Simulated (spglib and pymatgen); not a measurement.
This cell was written in a non-standard basis with a shifted origin.

```
CELL_PARAMETERS angstrom
      1.40455     1.61403     3.89824
      1.72589    12.22557    -0.61114
     -2.43902     3.79809     4.37880
ATOMIC_POSITIONS crystal
  Cu 0.80351 0.31838 0.90739
  Cu 0.80351 0.31838 0.40739
  Cu 0.30351 0.68230 0.04347
  Cu 0.30351 0.95446 0.27131
  Pr 0.30351 0.55809 0.66768
  Pr 0.30351 0.07867 0.64710
  Sn 0.80351 0.81838 0.90739
  Sn 0.80351 0.81838 0.40739
  Sn 0.30351 0.44434 0.28143
  Sn 0.30351 0.19242 0.03335
```

Task: Determine the space group and list the independent atoms.

Result: Tetragonal, point group 4/mmm, Pearson symbol tP10; the primitive cell holds 10 atoms. Sites, in one of the equivalent choices of origin:

Space group P4/nmm, origin choice 1 (No. 129); a = 4.447 Å, b = 4.447 Å, c = 10.643 Å, α = 90.00°, β = 90.00°, γ = 90.00°

```csv
atom,site,symmetry,x,y,z
Pr,2c,4mm,0.0000,0.5000,0.2397
Cu,2a,-4m2,0.0000,0.0000,0.0000
Cu,2c,4mm,0.5000,0.0000,0.3639
Sn,2b,-4m2,0.5000,0.5000,0.5000
Sn,2c,4mm,0.5000,0.0000,0.1260
```

The structure is the DFT-relaxed one (GGA, GGA+U or r2SCAN) of Materials Project entry mp-1095111. Analysis: spglib and pymatgen, 0.01 Å.
